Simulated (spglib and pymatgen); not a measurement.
# K₃(CuO₂)₂ in Cmcm

Space group Cmcm (No. 63); a = 6.0966 Å, b = 8.9520 Å, c = 10.8596 Å, α = 90.00°, β = 90.00°, γ = 90.00°

```
atom  site  symmetry       x       y       z
----  ----  --------  ------  ------  ------
K       8f       m..  0.0000  0.6530  0.0673
K       4c       m2m  0.0000  0.3037  0.2500
Cu      4a     2/m..  0.0000  0.0000  0.0000
Cu      4c       m2m  0.0000  0.0630  0.7500
O      16h         1  0.2953  0.4366  0.1134
```

**Question.** Generate every atomic position in the conventional cell.

**Answer.** 36 atoms, in fractional coordinates:

| atom | x | y | z |
|---|---|---|---|
| K | 0.0000 | 0.3470 | 0.5673 |
| K | 0.0000 | 0.3470 | 0.9327 |
| K | 0.0000 | 0.6530 | 0.0673 |
| K | 0.0000 | 0.6530 | 0.4327 |
| K | 0.5000 | 0.1530 | 0.0673 |
| K | 0.5000 | 0.1530 | 0.4327 |
| K | 0.5000 | 0.8470 | 0.5673 |
| K | 0.5000 | 0.8470 | 0.9327 |
| K | 0.0000 | 0.3037 | 0.2500 |
| K | 0.0000 | 0.6963 | 0.7500 |
| K | 0.5000 | 0.1963 | 0.7500 |
| K | 0.5000 | 0.8037 | 0.2500 |
| Cu | 0.0000 | 0.0000 | 0.0000 |
| Cu | 0.0000 | 0.0000 | 0.5000 |
| Cu | 0.5000 | 0.5000 | 0.0000 |
| Cu | 0.5000 | 0.5000 | 0.5000 |
| Cu | 0.0000 | 0.0630 | 0.7500 |
| Cu | 0.0000 | 0.9370 | 0.2500 |
| Cu | 0.5000 | 0.4370 | 0.2500 |
| Cu | 0.5000 | 0.5630 | 0.7500 |
| O | 0.2047 | 0.0634 | 0.6134 |
| O | 0.2047 | 0.0634 | 0.8866 |
| O | 0.2047 | 0.9366 | 0.1134 |
| O | 0.2047 | 0.9366 | 0.3866 |
| O | 0.2953 | 0.4366 | 0.1134 |
| O | 0.2953 | 0.4366 | 0.3866 |
| O | 0.2953 | 0.5634 | 0.6134 |
| O | 0.2953 | 0.5634 | 0.8866 |
| O | 0.7047 | 0.4366 | 0.1134 |
| O | 0.7047 | 0.4366 | 0.3866 |
| O | 0.7047 | 0.5634 | 0.6134 |
| O | 0.7047 | 0.5634 | 0.8866 |
| O | 0.7953 | 0.0634 | 0.6134 |
| O | 0.7953 | 0.0634 | 0.8866 |
| O | 0.7953 | 0.9366 | 0.1134 |
| O | 0.7953 | 0.9366 | 0.3866 |

Structure: Materials Project mp-1188268, relaxed with DFT. By spglib and pymatgen, symprec 0.01 Å.
